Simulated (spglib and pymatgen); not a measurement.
Space group P6₃mc (No. 186); a = b = 5.9501 Å, c = 14.7234 Å, α = β = 90.00°, γ = 120.00°

| atom | site | symmetry | x | y | z |
|---|---|---|---|---|---|
| Ba | 2b | 3m. | 0.6667 | 0.3333 | 0.0937 |
| Ba | 2b | 3m. | 0.6667 | 0.3333 | 0.4000 |
| Ba | 2a | 3m. | 0.0000 | 0.0000 | 0.2507 |
| Sm | 2a | 3m. | 0.0000 | 0.0000 | 0.4992 |
| Ru | 2b | 3m. | 0.3333 | 0.6667 | 0.1650 |
| Ir | 2b | 3m. | 0.3333 | 0.6667 | 0.3345 |
| O | 6c | .m. | 0.1790 | 0.3580 | 0.0919 |
| O | 6c | .m. | 0.1777 | 0.3554 | 0.4126 |
| O | 6c | .m. | 0.0198 | 0.5099 | 0.2477 |

Problem. List all atoms of the conventional cell.

Solution. 30 atoms, in fractional coordinates:

```tsv
atom	x	y	z
Ba	0.3333	0.6667	0.5937
Ba	0.6667	0.3333	0.0937
Ba	0.3333	0.6667	0.9000
Ba	0.6667	0.3333	0.4000
Ba	0.0000	0.0000	0.2507
Ba	0.0000	0.0000	0.7507
Sm	0.0000	0.0000	0.4992
Sm	0.0000	0.0000	0.9992
Ru	0.3333	0.6667	0.1650
Ru	0.6667	0.3333	0.6650
Ir	0.3333	0.6667	0.3345
Ir	0.6667	0.3333	0.8345
O	0.1790	0.3580	0.0919
O	0.1790	0.8210	0.0919
O	0.3580	0.1790	0.5919
O	0.6420	0.8210	0.0919
O	0.8210	0.1790	0.5919
O	0.8210	0.6420	0.5919
O	0.1777	0.3554	0.4126
O	0.1777	0.8223	0.4126
O	0.3554	0.1777	0.9126
O	0.6446	0.8223	0.4126
O	0.8223	0.1777	0.9126
O	0.8223	0.6446	0.9126
O	0.0198	0.5099	0.2477
O	0.4901	0.5099	0.2477
O	0.4901	0.9802	0.2477
O	0.5099	0.0198	0.7477
O	0.5099	0.4901	0.7477
O	0.9802	0.4901	0.7477
```

The structure is the DFT-relaxed one (GGA, GGA+U or r2SCAN) of Materials Project entry mp-1228168. Analysis: spglib and pymatgen, 0.01 Å.
